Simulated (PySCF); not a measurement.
Gas-phase reaction: GaCl3 = GaCl + 2 Cl

Energies from PySCF, thermal terms from the rigid-rotor harmonic-oscillator model, ideal gas at 1 bar. † marks an energy on the PBE0/def2-TZVP geometry and frequencies; other levels use their own. CCSD(T) freezes the core. 6-31G* has spherical d functions here. Open shells (unrestricted): Cl (multiplicity 2, electronic degeneracy 6); the rest are closed-shell singlets. Spin-orbit splitting is ignored; it lowers the true energy and changes the entropy of Cl. B3LYP is the form with VWN-RPA correlation. Ga: all electrons, no relativistic terms. CCSD(T) isn't extrapolated to the basis-set limit; its ΔH°(298 K) is 592.4 kJ in def2-SVP and 617.4 kJ in def2-TZVPP. The harmonic model lacks anharmonicity and excited electronic states, which grow with temperature; levels with a mode under 35 cm⁻¹ are left out.

ΔH° and ΔS° at 298 K: B3LYP/6-31G* 545 kJ, 250 J/K; B3LYP/def2-TZVP† 569 kJ, 251 J/K; CCSD(T)/def2-TZVPP† 617 kJ, 251 J/K.

Question: With the heat capacities included, give log10 K (1 bar) at 500, 600, 800, 1000, 1800 K from B3LYP/6-31G*, B3LYP/def2-TZVP†, CCSD(T)/def2-TZVPP†.

Answer: 
| T (K) | B3LYP/6-31G* | B3LYP/def2-TZVP† | CCSD(T)/def2-TZVPP† |
|---|---|---|---|
| 500 | -43.9 | -46.4 | -51.4 |
| 600 | -34.4 | -36.4 | -40.6 |
| 800 | -22.6 | -24.1 | -27.2 |
| 1000 | -15.5 | -16.6 | -19.2 |
| 1800 | -2.9 | -3.5 | -4.9 |
